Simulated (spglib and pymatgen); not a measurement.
```
CELL_PARAMETERS angstrom
      8.75776     0.00000     0.00000
      0.00000     5.50400     0.00000
     -4.16910     0.00000    10.17690
ATOMIC_POSITIONS crystal
  Nb 0.34120 0.48300 0.93240
  Nb 0.65880 0.98300 0.06760
  Pb 0.18530 0.93340 0.20380
  Pb 0.81470 0.43340 0.79620
  Pb 0.69150 0.97750 0.48270
  Pb 0.30850 0.47750 0.51730
  Se 0.88310 0.48450 0.20160
  Se 0.11690 0.98450 0.79840
  Se 0.48410 0.48910 0.27330
  Se 0.51590 0.98910 0.72670
  Cl 0.13890 0.00450 0.45220
  Cl 0.86110 0.50450 0.54780
  O  0.82530 0.69780 0.07130
  O  0.17470 0.19780 0.92870
  O  0.87620 0.21290 0.11580
  O  0.12380 0.71290 0.88420
  O  0.08940 0.53600 0.26580
  O  0.91060 0.03600 0.73420
  O  0.43940 0.71420 0.36920
  O  0.56060 0.21420 0.63080
  O  0.42100 0.23650 0.33550
  O  0.57900 0.73650 0.66450
  O  0.31920 0.55380 0.12890
  O  0.68080 0.05380 0.87110
  O  0.53110 0.28900 0.03650
  O  0.46890 0.78900 0.96350
  O  0.32680 0.42310 0.76690
  O  0.67320 0.92310 0.23310
```

Problem. Give it as an XYZ file.

Solution. 
```xyz
28
Lattice="8.7578 0.0000 0.0000 0.0000 5.5040 0.0000 -4.1691 0.0000 10.1769" Properties=species:S:1:pos:R:3 pbc="T T T"
Nb    -0.8991     2.6584     9.4889
Nb     5.4878     5.4104     0.6880
Pb     0.7732     5.1374     2.0741
Pb     3.8155     2.3854     8.1028
Pb     4.0436     5.3802     4.9124
Pb     0.5451     2.6282     5.2645
Se     6.8935     2.6667     2.0517
Se    -2.3048     5.4187     8.1252
Se     3.1002     2.6920     2.7813
Se     1.4884     5.4440     7.3956
Cl    -0.6688     0.0248     4.6020
Cl     5.2575     2.7768     5.5749
O      6.9305     3.8407     0.7256
O     -2.3419     1.0887     9.4513
O      7.1908     1.1718     1.1785
O     -2.6021     3.9238     8.9984
O     -0.3252     2.9501     2.7050
O      4.9139     0.1981     7.4719
O      2.3089     3.9310     3.7573
O      2.2797     1.1790     6.4196
O      2.2883     1.3017     3.4144
O      2.3004     4.0537     6.7626
O      2.2581     3.0481     1.3118
O      2.3306     0.2961     8.8651
O      4.4991     1.5907     0.3715
O      0.0896     4.3427     9.8054
O     -0.3352     2.3287     7.8047
O      4.9239     5.0807     2.3722
```

Coordinates from mp-1193560 of the Materials Project (computed, not measured). By spglib and pymatgen, symprec 0.01 Å.
